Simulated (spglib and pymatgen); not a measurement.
## La$_{5}$Pb$_{3}$C: a form to analyse

Space group P6₃/mcm (No. 193); a = b = 9.723 Å, c = 6.863 Å, α = β = 90.00°, γ = 120.00°

```
atom  site  symmetry       x       y       z
----  ----  --------  ------  ------  ------
La      6g       m2m  0.2102  0.2102  0.7500
La      4d       3.2  0.3333  0.6667  0.0000
Pb      6g       m2m  0.4049  0.4049  0.2500
C       2b      -3.m  0.0000  0.0000  0.0000
```

### Question
List the spots of the zero-order Laue zone for the beam along [010].

### Answer
one of each Friedel pair, out to 0.66 1/Å (kinematic intensities, thin crystal, no double diffraction; above 0.5 % of the strongest):

```tsv
hkl	g (1/Å)	d (Å)	I (%)
002	0.291	3.432	67
102	0.315	3.178	12
1 0 -2	0.315	3.178	12
300	0.356	2.807	38
202	0.376	2.660	11
2 0 -2	0.376	2.660	11
302	0.460	2.173	2.2
3 0 -2	0.460	2.173	2.2
400	0.475	2.105	1.3
402	0.557	1.794	8.3
4 0 -2	0.557	1.794	8.3
004	0.583	1.716	100
500	0.594	1.684	39
502	0.661	1.512	52
5 0 -2	0.661	1.512	52
```

Coordinates from mp-1211573 of the Materials Project (computed, not measured). Analysis: spglib and pymatgen, 0.01 Å.
